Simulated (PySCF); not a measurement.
Constitutional and geometric isomers with formula C2H5NO. Isolated molecules, 0 K electronic values unless said otherwise. One relaxed conformer stands for each flexible species; it need not be the lowest. Strings in code marks are SMILES.

Calculation: B3LYP-D3(BJ)/def2-TZVP in PySCF. All candidates: neutral, multiplicity 1. B3LYP has the VWN-RPA correlation part, as in Gaussian. 

* **HOMO–LUMO gap**: 7.94 eV
* **HOMO**: -7.69 eV

Q: Name which member has these values.
A) `C/N=C\O` (N–C–O–H torsion 0°)
B) `CNC=O` (C–N–C–O torsion 0°)
C) `[H]/N=C(/C)O` (N–C–O–H torsion 0°)
D) `[H]/N=C/CO` (N–C–C–O torsion 0°, C–C–O–H torsion 0°)

A: C, `[H]/N=C(/C)O` (N–C–O–H torsion 0°). The others give `[H]/N=C/CO` (N–C–C–O torsion 0°, C–C–O–H torsion 0°): 6.87 eV, -7.58 eV; `CNC=O` (C–N–C–O torsion 0°): 7.63 eV, -7.23 eV; `C/N=C\O` (N–C–O–H torsion 0°): 7.48 eV, -7.32 eV
